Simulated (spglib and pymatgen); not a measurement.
CaPt$_{5}$ in P6/mmm

Space group P6/mmm (No. 191); a = 5.3557 Å, b = 5.3557 Å, c = 4.3944 Å, α = 90.00°, β = 90.00°, γ = 120.00°

```json
[
 {"atom": "Ca", "site": "1a", "symmetry": "6/mmm", "x": "0.0000", "y": "0.0000", "z": "0.0000"},
 {"atom": "Pt", "site": "2c", "symmetry": "-6m2", "x": "0.3333", "y": "0.6667", "z": "0.0000"},
 {"atom": "Pt", "site": "3g", "symmetry": "mmm", "x": "0.5000", "y": "0.5000", "z": "0.5000"}
]
```

The cell is strained by -3 % along [100]; perpendicular directions and fractional coordinates are kept.

### Question
Which space group has the crystal after this change?

### Answer
Orthorhombic, point group mmm (order 8, from 24), Pearson symbol oS12. Geometry alone; nothing is said of energy. Sites in one of the equivalent settings:

Space group Cmmm (No. 65); a = 5.1950 Å, b = 9.2763 Å, c = 4.3944 Å, α = β = γ = 90.00°

| atom | site | symmetry | x | y | z |
|---|---|---|---|---|---|
| Ca | 2a | mmm | 0.0000 | 0.0000 | 0.0000 |
| Pt | 4i | m2m | 0.0000 | 0.3333 | 0.0000 |
| Pt | 2c | mmm | 0.0000 | 0.5000 | 0.5000 |
| Pt | 4f | ..2/m | 0.2500 | 0.2500 | 0.5000 |

The structure is the DFT-relaxed one (GGA, GGA+U or r2SCAN) of Materials Project entry mp-30481. Analysis: spglib and pymatgen, 0.01 Å.
